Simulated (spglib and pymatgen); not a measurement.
# Mg(B$_{6}$C)$_{2}$ structure problem

Mg(B$_{6}$C)$_{2}$: orthorhombic, a = 5.6043 Å, b = 9.8070 Å, c = 7.9181 Å, α = 90.00°, β = 90.00°, γ = 90.00°.

Task: Give the spacings of the planes (1 -1 0) and (111) and the angle between them.

Result: d(1 -1 0) = 4.866 Å, d(111) = 4.146 Å, angle between normals 64.4°; both lie in the zone [-1 -1 2].

Task: Compute d for (3 2 -1) and (0 -1 3) and their interplanar angle.

Result: d(3 2 -1) = 1.705 Å, d(0 -1 3) = 2.549 Å, angle between normals 107.4°; both lie in the zone [5 -9 -3].

Task: Compute d for (312) and (3 2 -2) and their interplanar angle.

Result: d(312) = 1.665 Å, d(3 2 -2) = 1.597 Å, angle between normals 49.6°; both lie in the zone [-2 4 1].

Coordinates from mp-568803 of the Materials Project (computed, not measured). By spglib and pymatgen, symprec 0.01 Å.
